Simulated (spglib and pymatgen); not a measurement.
CeBPt4: a form to analyse

```
CeBPt4
1.0
    5.45390     0.00000     0.00000
   -2.72695     4.72322     0.00000
    0.00000     0.00000     7.67987
Ce B Pt
2 2 8
Direct
  0.00000   0.00000   0.50000
  0.00000   0.00000   0.00000
  0.33333   0.66667   0.50000
  0.66667   0.33333   0.50000
  0.33333   0.66667   0.00000
  0.66667   0.33333   0.00000
  0.50000   0.00000   0.29930
  0.50000   0.00000   0.70070
  0.50000   0.50000   0.29930
  0.50000   0.50000   0.70070
  0.00000   0.50000   0.29930
  0.00000   0.50000   0.70070
```

**Question.** Compute the reciprocal basis b1, b2, b3 (a_i·b_j = 2π δ_ij).

**Answer.** rows in 1/Å:
```
1.1521  0.6651  0.0000
0.0000  1.3303  0.0000
0.0000  0.0000  0.8181
```

Zone volume 1.254 Å⁻³.

**Question.** How many irreducible k-points remain of a Γ-centred 9×9×6 mesh, with time reversal?

**Answer.** 48 of 486.

**Question.** Give a standard band path and its points in this reciprocal basis.

**Answer.** This is not unique; one that fits is the path of Hinuma et al. (seekpath, lattice type hP2): Γ–M, M–K, K–Γ, Γ–A, A–L, L–H, H–A, L–M, H–K.

```json
[
 {"point": "Γ", "k1": "0.0000", "k2": "0.0000", "k3": "0.0000"},
 {"point": "M", "k1": "0.5000", "k2": "0.0000", "k3": "0.0000"},
 {"point": "K", "k1": "0.3333", "k2": "0.3333", "k3": "0.0000"},
 {"point": "A", "k1": "0.0000", "k2": "0.0000", "k3": "0.5000"},
 {"point": "L", "k1": "0.5000", "k2": "0.0000", "k3": "0.5000"},
 {"point": "H", "k1": "0.3333", "k2": "0.3333", "k3": "0.5000"}
]
```

The structure is the DFT-relaxed one (GGA, GGA+U or r2SCAN) of Materials Project entry mp-20051. (spglib and pymatgen; tolerance 0.01 Å.)
